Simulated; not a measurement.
An unreduced description of a crystal follows.

```cif
data_CdO
_chemical_formula_sum 'Cd1 O1'
_space_group_name_H-M_alt 'P 1'
_space_group_IT_number 1
_cell_length_a 5.13417
_cell_length_b 3.63041
_cell_length_c 3.63041
_cell_angle_alpha 120.000
_cell_angle_beta 90.000
_cell_angle_gamma 135.000
loop_
_space_group_symop_operation_xyz
  'x, y, z'
loop_
_atom_site_label
_atom_site_type_symbol
_atom_site_fract_x
_atom_site_fract_y
_atom_site_fract_z
_atom_site_occupancy
Cd1 Cd 0.31125 0.25035 0.26340 1
O1 O 0.56125 0.25035 0.76340 1
```

Q: What is the symmetry of this crystal? Give space group, standard cell and sites.

A: Cubic, point group -43m, Pearson symbol cF8, zinc blende structure; the primitive cell holds 2 atoms. Sites, in one of the equivalent choices of origin:

Space group F-43m (No. 216); a = 5.134 Å, b = 5.134 Å, c = 5.134 Å, α = 90.00°, β = 90.00°, γ = 90.00°

```tsv
atom	site	symmetry	x	y	z
O	4d	-43m	0.7500	0.7500	0.7500
Cd	4a	-43m	0.0000	0.0000	0.0000
```

Relaxed structure: PBE, not spin-polarised, no dispersion term. These elements were put into this structure type; it need not be a real phase. Analysis: spglib and pymatgen, 0.01 Å.
